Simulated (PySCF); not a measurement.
Gas-phase reaction: 6 Si2H5 + 3 Si ⇌ 5 c-Si3H6

Energies from PySCF, thermal terms from the rigid-rotor harmonic-oscillator model, ideal gas at 1 bar. † marks an energy on the PBE0/def2-TZVP geometry and frequencies; other levels use their own. CCSD(T) freezes the core. 6-31G* has spherical d functions here. Open shells (unrestricted): Si2H5 (multiplicity 2), Si (multiplicity 3, electronic degeneracy 9); the rest are closed-shell singlets. Spin-orbit splitting is ignored; it lowers the true energy and changes the entropy of Si. B3LYP is the form with VWN-RPA correlation. Si2H5, c-Si3H6: computed as isolated molecules; such fragments, hydroxides, amides, oligomers or adducts are transient or little studied in the gas. CCSD(T) isn't extrapolated to the basis-set limit; its ΔH°(298 K) is -1229.0 kJ in def2-SVP and -1345.0 kJ in def2-TZVPP. The harmonic model lacks anharmonicity and excited electronic states, which grow with temperature; levels with a mode under 35 cm⁻¹ are left out. Internal rotation in Si2H5 is treated as a harmonic vibration of one conformer, which makes the entropy rough.

ΔH° and ΔS° at 298 K: B3LYP/6-31G* -1269 kJ, -734 J/K; B3LYP/def2-TZVP† -1296 kJ, -720 J/K; CCSD(T)/def2-TZVPP† -1345 kJ, -720 J/K.

Q: With the heat capacities included, give log10 K (1 bar) at 600, 800, 1000, 1200, 1600 K from B3LYP/6-31G*, B3LYP/def2-TZVP†, CCSD(T)/def2-TZVPP†.

A: 
```json
[
 {"T (K)": "600", "B3LYP/6-31G*": "72.4", "B3LYP/def2-TZVP†": "75.4", "CCSD(T)/def2-TZVPP†": "79.7"},
 {"T (K)": "800", "B3LYP/6-31G*": "45.0", "B3LYP/def2-TZVP†": "47.4", "CCSD(T)/def2-TZVPP†": "50.6"},
 {"T (K)": "1000", "B3LYP/6-31G*": "28.6", "B3LYP/def2-TZVP†": "30.7", "CCSD(T)/def2-TZVPP†": "33.3"},
 {"T (K)": "1200", "B3LYP/6-31G*": "17.8", "B3LYP/def2-TZVP†": "19.6", "CCSD(T)/def2-TZVPP†": "21.8"},
 {"T (K)": "1600", "B3LYP/6-31G*": "4.3", "B3LYP/def2-TZVP†": "5.9", "CCSD(T)/def2-TZVPP†": "7.4"}
]
```
